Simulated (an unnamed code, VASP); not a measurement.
# ZnSi2S (ZnS/Si(110) interface): VASP beside the unnamed code, part 2 of 2

Wanted: the spread between two codes on one cell, functional and k mesh. Of the first pair: The structure shown is the start of the unnamed-code relaxation below; VASP solves that cell, so the two are compared at the walk's first step.

VASP 6.6.1 and the unnamed code.

So far. Step 3 (VASP: single point, PBE, start cell, pair 1): The run ends at a pressure of 0.61 GPa, with forces up to 1.0 eV/Å.

## Step 5: unnamed code: relaxation, PBE

This run makes the geometry at which the two programs are then compared. The cell compared in this pair holds 646.27 Å³, against 645.57 Å³ for the pair before.

The structure compared here is the end of the unnamed-code relaxation.

This is the run of step 2 again, met here at its other cell.

## Step 6: VASP: single point, PBE, cell relaxed in part, pair 2

The same cell, functional, mesh and smearing now go to VASP, with its own data sets.

File INCAR:

```
SYSTEM = ZnSi2S
PREC = Accurate
ENCUT = 500
EDIFF = 1E-06
NELM = 120
ISMEAR = -1
SIGMA = 0.01
LREAL = Auto
ALGO = Normal
GGA = PE
NBANDS = 128
LORBIT = 11
LWAVE = .FALSE.
LCHARG = .FALSE.
ISIF = 2
LASPH = .TRUE.
GGA_COMPAT = .FALSE.
EFERMI = MIDGAP
KPAR = 4
```

File POSCAR:

```
ZnSi2S
1.0
    3.8402969286      0.0000000000      0.0000000000
    0.0000000000      5.4310000000      0.0000000000
    0.0000000000      0.0000000000     30.9863758927
Zn S Si
8 8 16
Direct
    0.0000000000      0.9959300107      0.9967216318
    0.5000000000      0.4599441054      0.0620690240
    0.0000000000      0.9634731453      0.1252566800
    0.5000000000      0.4639145976      0.1864274894
    0.0000000000      0.9639145976      0.2495745665
    0.5000000000      0.4634731453      0.3107453759
    0.0000000000      0.9599441054      0.3739330319
    0.5000000000      0.4959300107      0.4392804242
    0.5000000000      0.7233677341      0.9996090936
    0.0000000000      0.2120818306      0.0633117594
    0.5000000000      0.7130512234      0.1240481387
    0.0000000000      0.2132814604      0.1873169204
    0.5000000000      0.7132814604      0.2486851356
    0.0000000000      0.2130512234      0.3119539172
    0.5000000000      0.7120818306      0.3726902965
    0.0000000000      0.2233677341      0.4363929623
    0.0000000000      0.0188449049      0.4998552202
    0.5000000000      0.7704394943      0.4986206641
    0.5000000000      0.5376310680      0.5624884148
    0.0000000000      0.2869052526      0.5603979871
    0.0000000000      0.0357124942      0.6231933264
    0.5000000000      0.7845880069      0.6249328813
    0.5000000000      0.5360611733      0.6874199429
    0.0000000000      0.2847734983      0.6859565908
    0.0000000000      0.0360611733      0.7485821130
    0.5000000000      0.7847734983      0.7500454652
    0.5000000000      0.5357124942      0.8128087296
    0.0000000000      0.2845880069      0.8110691746
    0.0000000000      0.0376310680      0.8735136411
    0.5000000000      0.7869052526      0.8756040688
    0.5000000000      0.5188449049      0.9361468358
    0.0000000000      0.2704394943      0.9373813918
```

File KPOINTS:

```
Automatic mesh
0
Gamma
8 6 1
0 0 0
```

Potentials, in the order of the species: Zn, S and Si (PBE family, release 64).

Started as:

```
> mpirun -np 4 vasp_std
```

Output:

```text
[... set-up lines as in an earlier step ...]
 entering main loop
       N       E                     dE             d eps       ncg     rms          rms(c)
DAV:   1     0.152016697979E+04    0.15202E+04   -0.83765E+04  5120   0.160E+03
DAV:   2     0.110942831879E+03   -0.14092E+04   -0.13435E+04  5128   0.376E+02
DAV:   3    -0.128852285370E+03   -0.23980E+03   -0.22694E+03  5744   0.148E+02
DAV:   4    -0.145325528503E+03   -0.16473E+02   -0.16241E+02  5976   0.378E+01
[...]
DAV:  16    -0.140576879419E+03   -0.15565E-04   -0.46246E-05  6264   0.380E-02    0.158E-02
DAV:  17    -0.140576877271E+03    0.21484E-05   -0.16049E-05  6768   0.444E-02    0.766E-03
DAV:  18    -0.140576877660E+03   -0.38969E-06   -0.34695E-06  4216   0.639E-03
   1 F= -.14057688E+03 E0= -.14057688E+03  d E =-.243184E-19
```

From OUTCAR (step 6):

```text
  Total        3.9187743      3.7172813     -0.0013639      0.0000000      0.0000000      0.0000000
  in kB        9.7150590      9.2155364     -0.0033813      0.0000000      0.0000000      0.0000000
  external PRESSURE =       6.3090714 kB  Pullay stress =       0.0000000 kB

 POSITION                                       TOTAL-FORCE (eV/Angst)
 -----------------------------------------------------------------------------------
      0.00000      5.40890     30.88479         0.000000      0.002774     -0.010949
      1.92015      2.49796      1.92329         0.000000     -0.004041      0.000623
      0.00000      5.23262      3.88125         0.000000      0.000451      0.001009
      1.92015      2.51952      5.77671         0.000000      0.000182     -0.001588
      0.00000      5.23502      7.73341         0.000000      0.000182      0.001588
      1.92015      2.51712      9.62887         0.000000      0.000451     -0.001009
      0.00000      5.21346     11.58683         0.000000     -0.004041     -0.000623
      1.92015      2.69340     13.61171         0.000000      0.002774      0.010949
      1.92015      3.92861     30.97426         0.000000     -0.013863     -0.026257
      0.00000      1.15182      1.96180         0.000000      0.000609      0.003648
      1.92015      3.87258      3.84380         0.000000      0.000016     -0.003953
      0.00000      1.15833      5.80427         0.000000     -0.002072     -0.000087
      1.92015      3.87383      7.70585         0.000000     -0.002072      0.000087
      0.00000      1.15708      9.66632         0.000000      0.000016      0.003953
[...]
-----------------------------------------------------------------------------------
    total drift:                                0.000000      0.017824     -0.000059

  FREE ENERGIE OF THE ION-ELECTRON SYSTEM (eV)
  ---------------------------------------------------
  free  energy   TOTEN  =      -140.5768776604 eV

  energy  without entropy=     -140.5768776604  energy(sigma->0) =     -140.57687766

[... 1 part as in an earlier step ...]

[... 2 further parts left out ...]
[key lines of the parts left out:]
E-fermi :   4.8916
```

The run ends at a pressure of 0.63 GPa, with forces up to 0.030 eV/Å.

## Step 7: Side by side

What differs besides the data sets and the points named for the pairs above, as far as they apply: the cutoff is 420 eV in the unnamed code and 500 eV in VASP (PREC = Accurate, projectors in real space). Total energies have different zeros and are not compared.

Compared:

```csv
quantity,unnamed code,VASP,difference
pressure (GPa),0.63,0.63,0.00
gap on the k mesh (eV),0.836,0.838,-0.002
```

The largest component of a force difference here is 23 meV/Å. A gap on the mesh is an upper bound, since the band edges may lie between its points.

## Step 8: What came out

```json
{
  "r.m.s. force difference (single point, PBE, start cell, pair 1)": "4.7 meV/Å",
  "difference in gap on the k mesh (single point, PBE, cell relaxed in part, pair 2)": "-0.0019 eV"
}
```

In words: The r.m.s. force difference is 4.7 meV/Å (single point, PBE, start cell, pair 1), within the 12 meV/Å picked in this series as the mark of a large difference. Such differences can come from data sets, numerical settings and the points named under the comparisons, not from the functional's error against experiment.

[Lines on the potential files, build, host, timing and source positions are cut from VASP's logs without a mark.]

[Logs are printed without paths, hosts, clocks, repeated set-up lines and the standing remarks that a program may print on its own settings, such as how far it seeks lower states.]

[Hosts, paths, dates, database ids (printed as entryN), source tags and the programs' standing remarks are cut or masked in the printed files.]

[VASP runs that did not converge can be left out without a line of their own.]
